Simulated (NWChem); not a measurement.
Species: C$_{2}$H$_{7}$FSi; SMILES [SiH2](F)CC

```xyz
11

Si     0.5326    -0.7517     0.1643
F     -0.8994    -1.4637    -0.1606
C      0.4792     1.0184    -0.4309
C     -0.6155     1.8689     0.2101
H      0.7343    -0.8246     1.6417
H      1.5942    -1.5287    -0.5394
H      1.4781     1.4534    -0.2428
H      0.3668     0.9984    -1.5293
H     -1.6134     1.4460     0.0170
H     -0.4928     1.9310     1.3032
H     -0.6112     2.8985    -0.1799
```
Atoms are numbered in this order, from 1.

All runs: NWChem. Medium grid unless said otherwise, to which SCAN and Minnesota functionals are sensitive. Coordinates come from a PBE0/def2-SVP optimisation. Hybrids' shares of exact exchange are those that their runs print; pure functionals count as 0. The functionals differ in more than this share.

```
row                     share of exact exchange  highest occupied level (eV)
----------------------  -----------------------  ---------------------------
PBE/def2-TZVP                              0.00                        -7.28
r2SCAN/def2-TZVP                           0.00                        -7.57
TPSSh/def2-TZVP                            0.10                        -7.94
B3LYP/def2-TZVP                            0.20                        -8.43
Hartree-Fock/def2-TZVP                     1.00                     withheld
```

**Question.** Fit a straight line of the last column on the one before it, predict the withheld value, and compare with the run.

**Answer.** 
1. Means of the 4 shown rows: x = 0.075, y = -7.805. Slope Σ(x − x̄)(y − ȳ)/Σ(x − x̄)² = -0.1385/0.02750 = -5.036; intercept -7.427.
2. The shown rows scatter about the line by 0.103 (root mean square); the largest residual is +0.15, at PBE/def2-TZVP.
3. At x = 1.00 (Hartree-Fock/def2-TZVP; beyond the shown range) the line gives -12.46.
4. The run gives -11.88, +0.58 from the line, 5.6 times the scatter.
